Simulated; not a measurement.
Output of an unnamed-code run (abridged):

```
WARN output.stress: scf.convergence.dr2_threshold = 1e-7 eV (the SCF's general default) is looser than the 7e-10 eV advised for a printed stress (1e-10 eV for …
WARN output.stress: scf.exx.energy_threshold = 1e-6 eV is looser than the 7e-8 eV advised for a stress under a hybrid functional (1e-8 eV for each atom of the …
WARN dft: RAYON_NUM_THREADS=1 ignored (pool sized by the plan → 1); use --threads N
basis.fft_grid_basis auto: the FFT boxes are laid along the combinations [[1, 0, -1], [0, 1, -1], [0, 0, 1]] of the cell's own vectors, 5.388, 5.388 and 9.597 …
Pseudopotentials: kind: paw
Pseudopotential: K, paw, valence charge 9
Pseudopotential: Sr, paw, valence charge 10
Pseudopotential: Cl, paw, valence charge 7
Crystal: 7 atoms, lattice volume = 228.285 Å³
Basis set: ecut = 420.4159175005146 eV, 4429 PW (Γ), FFT grids on a1−a3, a2−a3, a3, exchange–correlation on 80×80×144 points (8 copies of the dense FFT grid, shifted against one another)
Bands: 35, of which v1, the nominal top of the filled ones, is band 28 counted from 1 (27 counted from 0)
Symmetry: 12 space group operations
Space group: R-3m (ITA 166), of the structure as read, at distance tolerance 6.1e-5 Å
k-points: 6 of 27
PAW frozen core: K, regenerated for the run's functional, and the local potential with it
PAW frozen core: Sr, regenerated for the run's functional, and the local potential with it
PAW frozen core: Cl, regenerated for the run's functional, and the local potential with it
Initial density: superposition of atomic densities (neutral atoms: chi_scale 0, normalization atom), corrected by the library's trained network
Initial wavefunctions: pseudopotential atomic-orbital guess
Eigensolver: davidson
Functional: x = pbe(κ = 0.804, μ = 0.2195149727645171), c = pbe(β = 0.06672455060314922), warm-up for x = 0.75 pbe(κ = 0.804, μ = 0.2195149727645171) + 0.25 exact, c = pbe(β = 0.06672455060314922)
   [... inner SCF lines left out ...]
SCF 1 stopped early in 3 iterations: F = -10952.715405 eV  dr2 = 2.44e-5
Functional: x = 0.75 pbe(κ = 0.804, μ = 0.2195149727645171) + 0.25 exact, c = pbe(β = 0.06672455060314922)
Exchange kernel: α = 0.2500, full range, Wigner–Seitz truncation, v(0) = 11143.1158 eV·Å³, q-mesh 3×3×3, nearest image of the exchange supercell L = 16.17 Å, …
SCF 2 stopped early in 6 iterations: F = -10961.339462 eV  dr2 = 5.10e-7
hybrid outer 1: dexx = +1.232e-2 eV, tail = 1.84e-5 eV
Exchange kernel: α = 0.2500, full range, Wigner–Seitz truncation, v(0) = 11143.1158 eV·Å³, q-mesh 3×3×3, nearest image of the exchange supercell L = 16.17 Å, …
SCF 3 converged in 4 iterations: F = -10961.339536 eV  dr2 = 9.61e-10
hybrid outer 2: dexx = +3.757e-7 eV, tail = 1.33e-8 eV, Δε = 1.76e-3 eV (about 4.71e-5 eV left of the loop's levels), ΔF = 2.41e-3 eV/Å (tail 3.29e-4)
hybrid SCF converged: 2 outer / 10 inner (+3 warm-up), last move |dexx| = 3.76e-7 eV, tail = 1.33e-8 eV
Stability not checked (fock_operator)
Free energy (F): -10961.339536 eV
Frozen-core exchange: fock
Harris-Foulkes:  -10961.339536 eV  (|F-HF|=6.15e-10)
Internal energy: -10961.339536 eV  (E = F + TS)
E sigma→0 (E₀):  -10961.339536 eV
Fermi energy:    3.378927 eV
--- Per-component energies (eV) ---
  E_band       = -563.184046
  E_kinetic    = 1396.430243
  E_local      = -3158.645554  (includes V_loc(G=0)·N_el)
  E_nonlocal   = 339.279892
  E_hartree    = 1020.393481
  E_xc         = -672.887570
  E_vxc        = -756.964879  (∫ρ·V_xc dr)
  E_exx        = -156.098054  (= α·E_x^exact, valence–valence)
  E_paw        = -6948.804522  (= ΣΔE_a)
  E_vpaw       = -111.875028  (= ΣTr[D̂ρ^β])
  E_aug_tail   = 0.000350  (compensation charges beyond the density's cutoff)
  E_ewald      = -2779.964911
  E_core_change = -1.042891  (= ΣΔE_core)
  E_smearing   = -0.000000  (= −TS)
  E_closure    = -0.000000  (closes the sum)
  Σ components = -10961.339536   (vs F -10961.339536, Δ=-1.82e-12)
--- Forces (eV/Å), atoms counted from 1 ---
  atom   1  K     -0.00000000    -0.00000000     0.02982061
  atom   2  K      0.00000000     0.00000000    -0.02982061
  atom   3  Sr    -0.00000000     0.00000000     0.00000000
  atom   4  Cl     0.00000000    -0.00000000     0.10719973
  atom   5  Cl    -0.00000000     0.00000000    -0.10719973
  atom   6  Cl     0.00000000    -0.00000000     0.04364381
  atom   7  Cl    -0.00000000     0.00000000    -0.04364381
  max |Σ_I F_I| component: 1.08e-19 eV/Å
--- Stress (GPa, compression-positive) ---
       -1.263264       0.000000      -0.000000
        0.000000      -1.263264      -0.000000
       -0.000000      -0.000000      -1.237368
  P = ⅓ Tr σ = -1.2546 GPa (-12.546 kbar)
  The stress holds the Pulay correction. Without it, at fixed plane waves, as pw.x and ABINIT print it: P = -1.2581 GPa
--- Band table (eV; the first three rows and the last of 6) ---
  k-point 0: bands = ["-35.2709", "-29.9504", "-29.9473", "-16.1042", "-15.9697", "-15.9697", "-13.9540", "-13.7437", "-13.5986", "-13.2862", "-12.0862", "-12.0862", "-12.0752", "-12.0733", "-12.0723", "-12.0723", "-1.7532", "-1.7532", "-1.5463", [...]
  k-point 1: bands = ["-35.2704", "-29.9491", "-29.9473", "-16.0994", "-16.0672", "-15.9760", "-13.8683", "-13.6914", "-13.6428", "-13.4237", "-12.0941", "-12.0941", "-12.0773", "-12.0757", "-11.9674", "-11.9602", "-1.8963", "-1.6576", "-1.5163", [...]
  k-point 2: bands = ["-35.2704", "-29.9491", "-29.9473", "-16.0997", "-16.0670", "-15.9760", "-13.8606", "-13.7145", "-13.6278", "-13.4222", "-12.0973", "-12.0940", "-12.0829", "-12.0773", "-11.9671", "-11.9515", "-1.9401", "-1.6571", "-1.4174", [...]
  k-point 5: bands = ["-35.2704", "-29.9491", "-29.9473", "-16.0996", "-16.0671", "-15.9760", "-13.8555", "-13.7216", "-13.6258", "-13.4221", "-12.1051", "-12.0938", "-12.0775", "-12.0742", "-11.9662", "-11.9535", "-1.8740", "-1.6628", "-1.3903", [...]
```

The structure:

```xyz
7
Lattice="2.6942 1.5555 9.0788 -2.6942 1.5555 9.0788 0.0000 -3.1110 9.0788" Properties=species:S:1:pos:R:3 pbc="T T T"
K      0.0000     0.0000    20.9756
K      0.0000     0.0000     6.2609
Sr     0.0000     0.0000     0.0000
Cl     0.0000     0.0000    24.2497
Cl     0.0000     0.0000     2.9868
Cl     0.0000     0.0000    17.4421
Cl     0.0000     0.0000     9.7944
```

Task: What input produced this log?

Result: Other spellings and defaults could give the same log, and not every line can be read from it. The input that was run (DFT, PBE0, plane waves, default PAW files made with PBE):

Input for the unnamed code:
```yaml
crystal:
  lattice:
    - [2.69418900, 1.55549000, 9.07883400]
    - [-2.69418900, 1.55549000, 9.07883400]
    - [0.00000000, -3.11098100, 9.07883400]
  atoms:
    - { symbol: K, position_ang: [-0.00000000, -0.00000077, 20.97556558] }
    - { symbol: K, position_ang: [0.00000000, -0.00000023, 6.26093642] }
    - { symbol: Sr, position_ang: [0.00000000, 0.00000000, 0.00000000] }
    - { symbol: Cl, position_ang: [0.00000000, -0.00000089, 24.24966548] }
    - { symbol: Cl, position_ang: [0.00000000, -0.00000011, 2.98683652] }
    - { symbol: Cl, position_ang: [-0.00000000, -0.00000064, 17.44206523] }
    - { symbol: Cl, position_ang: [-0.00000000, -0.00000036, 9.79443677] }
basis:
  ecutwfc: 30.9 Ry
kpoints:
  mp_grid: { grid: [3, 3, 3] }
hamiltonian:
  xc: pbe0
  pseudopotentials: { kind: paw }
scf:
  occupations: { method: gaussian, width: 0.0037 Ry }
output:
  forces: true
  eigenvalues: true
  stress: true
```

The starting cell comes from a database of computed structures (which also holds hypothetical and non-ambient phases and stackings), without a prior relaxation at this level. Its lattice was rescaled by a random factor within 2.5 % of one. The unnamed code's pressure includes its estimate of the finite-basis (Pulay) stress.

The unnamed code is a first-principles code.
